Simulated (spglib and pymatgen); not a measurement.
Ba₃GeO₅: tetragonal, a = 7.3814 Å, b = 7.3814 Å, c = 11.7013 Å, α = 90.00°, β = 90.00°, γ = 90.00°.

**Question.** Compute d for (0 -1 2) and (1 2 -2) and their interplanar angle.

**Answer.** d(0 -1 2) = 4.585 Å, d(1 2 -2) = 2.875 Å, angle between normals 150.3°; both lie in the zone [-2 2 1].

**Question.** Give the spacings of the planes (1 -1 1) and (133) and the angle between them.

**Answer.** d(1 -1 1) = 4.767 Å, d(133) = 2.003 Å, angle between normals 98.1°; both lie in the zone [-3 -1 2].

**Question.** Give the spacings of the planes (301) and (010) and the angle between them.

**Answer.** d(301) = 2.408 Å, d(010) = 7.381 Å, angle between normals 90.0°; both lie in the zone [-1 0 3].

Coordinates from mp-778602 of the Materials Project (computed, not measured). (spglib and pymatgen; tolerance 0.01 Å.)
